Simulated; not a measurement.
Species: C$_{3}$H$_{3}$NO, SMILES `N#CCC=O` (charge 0, multiplicity 1).

### Question
Give a relaxed geometry from the program with B3LYP-D3(BJ)/def2-TZVP.

### Answer
One answer among several that fit: the end point of this relaxation, one of several conformers (outside a Z-matrix the atoms follow the SMILES, hydrogens last).
Bonded distances (Å): N1–C2 1.149, C2–C3 1.455, C3–C4 1.531, C3–H6 1.091, C3–H7 1.096, C4–O5 1.197, C4–H8 1.106. Angles (°): N1–C2–C3 177.7, C2–C3–C4 112.5, C2–C3–H6 111.2, C2–C3–H7 108.9, C4–C3–H6 109.1, C4–C3–H7 107.2, H6–C3–H7 107.6, C3–C4–O5 122.3, C3–C4–H8 115.4, O5–C4–H8 122.3.
